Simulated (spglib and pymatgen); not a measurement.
BaMnO$_{3}$: one structure

Input:

```yaml
crystal:
  lattice:
    - [5.72131, 0.00000, 0.00000]
    - [-2.86066, 4.95480, 0.00000]
    - [0.00000, 0.00000, 4.88191]
  atoms:
    - { symbol: Ba, position: [0.66667, 0.33333, 0.73183] }
    - { symbol: Ba, position: [0.33333, 0.66667, 0.23183] }
    - { symbol: Mn, position: [0.00000, 0.00000, 0.46623] }
    - { symbol: Mn, position: [0.00000, 0.00000, 0.96623] }
    - { symbol: O, position: [0.14774, 0.85226, 0.71602] }
    - { symbol: O, position: [0.29548, 0.14774, 0.21602] }
    - { symbol: O, position: [0.14774, 0.29548, 0.71602] }
    - { symbol: O, position: [0.85226, 0.14774, 0.21602] }
    - { symbol: O, position: [0.70452, 0.85226, 0.71602] }
    - { symbol: O, position: [0.85226, 0.70452, 0.21602] }
```

Question: Find the space group, the conventional cell and the occupied Wyckoff positions.

Answer: Hexagonal, point group 6mm, Pearson symbol hP10; the primitive cell holds 10 atoms. Sites, in one of the equivalent choices of origin:

Space group P6₃mc (No. 186); a = 5.721 Å, b = 5.721 Å, c = 4.882 Å, α = 90.00°, β = 90.00°, γ = 120.00°

```json
[
 {"atom": "Ba", "site": "2b", "symmetry": "3m.", "x": "0.3333", "y": "0.6667", "z": "0.2318"},
 {"atom": "Mn", "site": "2a", "symmetry": "3m.", "x": "0.0000", "y": "0.0000", "z": "0.4662"},
 {"atom": "O", "site": "6c", "symmetry": ".m.", "x": "0.2955", "y": "0.1477", "z": "0.2160"}
]
```

The structure is the DFT-relaxed one (GGA, GGA+U or r2SCAN) of Materials Project entry mp-1205336. Analysis: spglib and pymatgen, 0.01 Å.
